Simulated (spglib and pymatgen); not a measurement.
```cif
data_As4F24Na4
_chemical_formula_sum 'Na4 As4 F24'
_space_group_name_H-M_alt 'Fm-3m'
_space_group_IT_number 225
_space_group_name_Hall '-F 4 2 3'
_cell_length_a 7.96610
_cell_length_b 7.96610
_cell_length_c 7.96610
_cell_angle_alpha 90.000
_cell_angle_beta 90.000
_cell_angle_gamma 90.000
loop_
_atom_site_label
_atom_site_type_symbol
_atom_site_symmetry_multiplicity
_atom_site_Wyckoff_symbol
_atom_site_fract_x
_atom_site_fract_y
_atom_site_fract_z
_atom_site_occupancy
Na1 Na 4 b 0.50000 0.50000 0.50000 1
As1 As 4 a 0.00000 0.00000 0.00000 1
F1 F 24 e 0.00000 0.00000 0.21837 1
```

Problem. List the strongest reflections for Cu Kα radiation (λ = 1.54184 Å).

Solution. Simulated powder pattern, Cu Kα, λ = 1.54184 Å (kinematic, ideal powder, no thermal factors, no anomalous dispersion; the 30 strongest lines at most, above 1 %, up to 2θ = 90°):

```json
[
 {"2θ (°)": "19.30", "I/Imax (%)": "53", "hkl": "(111)"},
 {"2θ (°)": "22.32", "I/Imax (%)": "100", "hkl": "(200)"},
 {"2θ (°)": "31.77", "I/Imax (%)": "17", "hkl": "(220)"},
 {"2θ (°)": "37.44", "I/Imax (%)": "10", "hkl": "(311)"},
 {"2θ (°)": "45.55", "I/Imax (%)": "28", "hkl": "(400)"},
 {"2θ (°)": "51.29", "I/Imax (%)": "32", "hkl": "(420)"},
 {"2θ (°)": "56.60", "I/Imax (%)": "5.4", "hkl": "(422)"},
 {"2θ (°)": "60.38", "I/Imax (%)": "10", "hkl": "(511)+(333)"},
 {"2θ (°)": "66.38", "I/Imax (%)": "13", "hkl": "(440)"},
 {"2θ (°)": "69.85", "I/Imax (%)": "7.3", "hkl": "(531)"},
 {"2θ (°)": "70.99", "I/Imax (%)": "13", "hkl": "(442)+(600)"},
 {"2θ (°)": "75.48", "I/Imax (%)": "4.9", "hkl": "(620)"},
 {"2θ (°)": "78.78", "I/Imax (%)": "1.2", "hkl": "(533)"},
 {"2θ (°)": "84.21", "I/Imax (%)": "3.7", "hkl": "(444)"},
 {"2θ (°)": "87.44", "I/Imax (%)": "5.6", "hkl": "(551)+(711)"},
 {"2θ (°)": "88.51", "I/Imax (%)": "7.3", "hkl": "(640)"}
]
```

The structure is the DFT-relaxed one (GGA, GGA+U or r2SCAN) of Materials Project entry mp-1087215. By spglib and pymatgen, symprec 0.01 Å.
